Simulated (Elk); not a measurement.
Elk 10.2.4, DFT, PBE, spin-polarised, all-electron FP-LAPW, Elk's shipped species files: a generated cell (prototype structure at a guessed volume, not a measured phase) of CoTe (space group P6_3/mmc), 4 atoms, spin-polarised from a ferromagnetic start. Basis and mesh were picked for this test and aren't claimed converged.

```
Quantity                                                           Result
---------------------------------------  --------------------------------
cell                                     4.25, 4.25, 5.92 Å; 90, 90, 120°
task                                                         ground state
xctype                                                                 20
spinpol                                                              true
reducebf                                                              0.5
swidth                                                      0.004 Hartree
k mesh (ngridk)                                                     6×6×4
maxscl                                                                100
rgkmax                                                        7 (default)
empty states an atom (nempty)                                 4 (default)
epspot (Hartree)                                          1e-06 (default)
epsengy (Hartree)                                        0.0001 (default)
k-points after symmetry (for each spin)                                21
largest matrix size                                                   314
valence states                                                         94
```

Settings of this run: mixtype = 3, mixsdb = 5, broydpm = [0.1, 0.15], tefvit = false; 4 threads, 1 BLAS thread.

| loop | total energy (Hartree) | RMS change in potential |
|---|---|---|
| 1 | -16417.0309629 | - |
| 2 | -16416.2949947 | 1.647454499 |
| 3 | -16416.5870944 | 1.642913321 |
| 4 | -16405.1663699 | 1.045853951 |
| 5 | -16378.0005789 | 0.5275811226 |
| 6 | -16379.7759450 | 0.3257101520 |
| 7 | -16382.3145110 | 0.1416887979 |
| 8 | -16387.5940025 | 0.7629463411E-01 |
| 9 | -16384.7983662 | 0.3077425719E-01 |
| 10 | -16384.3757739 | 0.5721534756E-01 |
| 11 | -16381.4215625 | 0.1322087149E-01 |
| 12 | -16381.4165280 | 0.1611494219E-01 |
| 13 | -16380.7346306 | 0.6801757330E-02 |
| 14 | -16380.7380165 | 0.7451002805E-02 |
| … | … | … |
| 20 | -16381.0414180 | 0.8014204112E-03 |
| 21 | -16381.0140915 | 0.2502202068E-03 |
| 22 | -16381.0271503 | 0.2524698336E-03 |
| 23 | -16381.0296180 | 0.1434254765E-03 |
| 24 | -16381.0298316 | 0.1557843148E-03 |
| 25 | -16381.0327830 | 0.6790189440E-04 |
| 26 | -16381.0313761 | 0.2059850111E-04 |
| 27 | -16381.0305165 | 0.1665317980E-04 |
| … | … | … |
| 31 | -16381.0296240 | 0.5333369143E-05 |
| 32 | -16381.0294648 | 0.3823704680E-05 |
| 33 | -16381.0295688 | 0.1996543995E-05 |
| 34 | -16381.0296065 | 0.1757323022E-05 |
| 35 | -16381.0297019 | 0.1522418518E-05 |
| 36 | -16381.0297370 | 0.1151425585E-05 |
| 37 | -16381.0297496 | 0.3816837381E-06 |
| 38 | -16381.0297301 | - |

It converged after 38 self-consistent loops.

Problem. The cycle is slow. Which setting should be changed?

Solution. Several could match; the one computed here: broydpm = [0.7, 0.15] (21 self-consistent loops), all else kept. The other changes of this size gave: broydpm = [0.4, 0.15] (default) (24); broydpm = [0.4, 0.5] (25); broydpm = [0.4, 0.01] (29); broydpm = [0.2, 0.15] (30); broydpm = [0.05, 0.15] (53). The first change moves the result by: energy 0.20 meV/atom, site moment sizes under 0.001 μB. Counts are of single runs.
